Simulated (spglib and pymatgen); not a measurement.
Ca2(ZnAu3)3: one structure

```
CELL_PARAMETERS angstrom
      2.65124    -4.97608     0.00000
      2.65124     4.97608     0.00000
      0.00000     0.00000     9.88623
ATOMIC_POSITIONS crystal
  Ca 0.00000 0.50000 0.75593
  Ca 0.50000 0.00000 0.24407
  Zn 0.00000 0.00000 0.50000
  Zn 0.00000 0.00000 0.00000
  Zn 0.50000 0.50000 0.50000
  Au 0.00000 0.50000 0.05839
  Au 0.50000 0.00000 0.94161
  Au 0.50000 0.00000 0.54418
  Au 0.00000 0.50000 0.45582
  Au 0.70251 0.80241 0.74115
  Au 0.29749 0.19759 0.74115
  Au 0.80241 0.70251 0.25885
  Au 0.19759 0.29749 0.25885
  Au 0.50000 0.50000 0.00000
```

Problem. Convert this structure to an XYZ file.

Solution. 
```xyz
14
Lattice="2.6512 -4.9761 0.0000 2.6512 4.9761 0.0000 0.0000 0.0000 9.8862" Properties=species:S:1:pos:R:3 pbc="T T T"
Ca     1.3256     2.4880     7.4733
Ca     1.3256    -2.4880     2.4129
Zn     0.0000     0.0000     4.9431
Zn     0.0000     0.0000     0.0000
Zn     2.6512     0.0000     4.9431
Au     1.3256     2.4880     0.5773
Au     1.3256    -2.4880     9.3090
Au     1.3256    -2.4880     5.3799
Au     1.3256     2.4880     4.5063
Au     3.9899     0.4971     7.3272
Au     1.3126    -0.4971     7.3272
Au     3.9899    -0.4971     2.5591
Au     1.3126     0.4971     2.5591
Au     2.6512     0.0000     0.0000
```

Coordinates from mp-1227416 of the Materials Project (computed, not measured). By spglib and pymatgen, symprec 0.01 Å.
